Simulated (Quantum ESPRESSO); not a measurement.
**Worked example: self-consistent single point of Na (Im-3m, 1 atom in the cell) in Quantum ESPRESSO**

Computed with PBE, SSSP 1.1.2 efficiency (PBE) pseudopotentials (plane waves; Quantum ESPRESSO).

Input as run:

```fortran
&control
    calculation = 'scf'
    prefix = 'scf'
    outdir = './tmp/'
    pseudo_dir = './'
    tprnfor = .true.
    tstress = .true.
/
&system
    ibrav = 0
    nat = 1
    ntyp = 1
    ecutwfc = 40
    ecutrho = 320
    occupations = 'smearing'
    smearing = 'fermi-dirac'
    degauss = 0.0073499
/
&electrons
    conv_thr = 1.0d-10
/
ATOMIC_SPECIES
Na    22.9898  na_pbe_v1.5.uspp.F.UPF
ATOMIC_POSITIONS crystal
Na    0.000000000    0.000000000    0.000000000
K_POINTS automatic
9 9 9  0 0 0
CELL_PARAMETERS angstrom
  -2.130000000     2.130000000     2.130000000
   2.130000000    -2.130000000     2.130000000
   2.130000000     2.130000000    -2.130000000
```

The program printed (abridged):

```
     Message from routine setup:
     using ibrav=0 with symmetry is DISCOURAGED, use correct ibrav instead
     G-vector sticks info
     --------------------
     sticks:   dense  smooth     PW     G-vecs:    dense   smooth      PW
     Sum        1155     579    181                25123     8853    1553

     bravais-lattice index     =            0
     lattice parameter (alat)  =       6.9717  a.u.
     unit-cell volume          =     260.8527 (a.u.)^3
     number of atoms/cell      =            1
     number of atomic types    =            1
     number of electrons       =         9.00
     number of Kohn-Sham states=            9
     kinetic-energy cutoff     =      40.0000  Ry
     charge density cutoff     =     320.0000  Ry
     scf convergence threshold =      1.0E-10
     mixing beta               =       0.7000
     number of iterations used =            8  plain     mixing
     Exchange-correlation=  SLA  PW   PBX  PBC
                           (   1   4   3   4   0   0   0)

     crystal axes: (cart. coord. in units of alat)
               a(1) = (  -0.577350   0.577350   0.577350 )
               a(2) = (   0.577350  -0.577350   0.577350 )
               a(3) = (   0.577350   0.577350  -0.577350 )

     reciprocal axes: (cart. coord. in units 2 pi/alat)
               b(1) = (  0.000000  0.866025  0.866025 )
               b(2) = (  0.866025  0.000000  0.866025 )
               b(3) = (  0.866025  0.866025  0.000000 )

     ./na_pbe_v1.5.uspp.F.UPF
     Pseudo is Ultrasoft, Zval =  9.0
     Using radial grid of  819 points,  5 beta functions with:
     Q(r) pseudized with  8 coefficients,  rinner =    1.250   1.250   1.250
                                                       1.250   1.250

     atomic species   valence    mass     pseudopotential
     Na                9.00    22.98980     Na( 1.00)

     48 Sym. Ops., with inversion, found

   Cartesian axes

     site n.     atom                  positions (alat units)
         1        Na     tau(   1) = (   0.0000000   0.0000000   0.0000000  )

     number of k points=    35  Fermi-Dirac smearing, width (Ry)=  0.0073
                       cart. coord. in units 2pi/alat
        k(    1) = (   0.0000000   0.0000000   0.0000000), wk =   0.0027435
        k(    2) = (   0.0962250   0.0962250   0.0000000), wk =   0.0329218
        k(    3) = (   0.1924501   0.1924501   0.0000000), wk =   0.0329218
   [... 32 lines left out ...]

     Dense  grid:    25123 G-vectors     FFT dimensions: (  40,  40,  40)

     Smooth grid:     8853 G-vectors     FFT dimensions: (  30,  30,  30)

     Initial potential from superposition of free atoms

     starting charge       8.9937, renormalised to       9.0000

     Self-consistent Calculation

     iteration #  1     ecut=    40.00 Ry     beta= 0.70
     Davidson diagonalization with overlap
     ethr =  1.00E-02,  avg # of iterations =  6.2

     Threshold (ethr) on eigenvalues was too large:
     Diagonalizing with lowered threshold

     Davidson diagonalization with overlap
     ethr =  9.93E-06,  avg # of iterations =  7.4

     total energy              =     -95.34610550 Ry
     estimated scf accuracy    <       0.00088621 Ry

     iteration #  2     ecut=    40.00 Ry     beta= 0.70
     Davidson diagonalization with overlap
     ethr =  9.85E-06,  avg # of iterations =  2.0

     total energy              =     -95.34621421 Ry
     estimated scf accuracy    <       0.00009632 Ry

     iteration #  3     ecut=    40.00 Ry     beta= 0.70
     Davidson diagonalization with overlap
     ethr =  1.07E-06,  avg # of iterations =  1.4

     total energy              =     -95.34622292 Ry
     estimated scf accuracy    <       0.00000555 Ry

   [... 2 blocks of this kind left out ...]

     iteration #  6     ecut=    40.00 Ry     beta= 0.70
     Davidson diagonalization with overlap
     ethr =  7.37E-12,  avg # of iterations =  2.1

     total energy              =     -95.34622333 Ry
     estimated scf accuracy    <          1.9E-10 Ry

     iteration #  7     ecut=    40.00 Ry     beta= 0.70
     Davidson diagonalization with overlap
     ethr =  2.14E-12,  avg # of iterations =  2.0

     End of self-consistent calculation

          k = 0.0000 0.0000 0.0000 (  1061 PWs)   bands (ev):

   -51.6085 -23.5150 -23.5150 -23.5150  -1.7640  12.8943  12.8943  12.8944
    13.8680

          k = 0.0962 0.0962 0.0000 (  1099 PWs)   bands (ev):

   -51.6083 -23.5186 -23.5162 -23.5150  -1.5531  10.7087  11.8735  12.1830
    12.6839

   [... 33 blocks of this kind left out ...]

     the Fermi energy is     1.4358 ev

!    total energy              =     -95.34622333 Ry
     estimated scf accuracy    <          3.9E-11 Ry
     smearing contrib. (-TS)   =      -0.00099822 Ry
     internal energy E=F+TS    =     -95.34522511 Ry

     The total energy is F=E-TS. E is the sum of the following terms:
     one-electron contribution =     -89.47980317 Ry
     hartree contribution      =      45.05795526 Ry
     xc contribution           =     -14.30606454 Ry
     ewald contribution        =     -36.61731266 Ry

     convergence has been achieved in   7 iterations

     Forces acting on atoms (cartesian axes, Ry/au):

     atom    1 type  1   force =     0.00000000    0.00000000    0.00000000

     Total force =     0.000000     Total SCF correction =     0.000000

          total   stress  (Ry/bohr**3)                   (kbar)     P=       -3.07
  -0.00002087   0.00000000  -0.00000000           -3.07        0.00       -0.00
   0.00000000  -0.00002087   0.00000000            0.00       -3.07        0.00
  -0.00000000   0.00000000  -0.00002087           -0.00        0.00       -3.07

   JOB DONE.
```

The run converged in 7 iterations.

The starting cell has typed, rounded lattice constants, without a prior relaxation at this level.
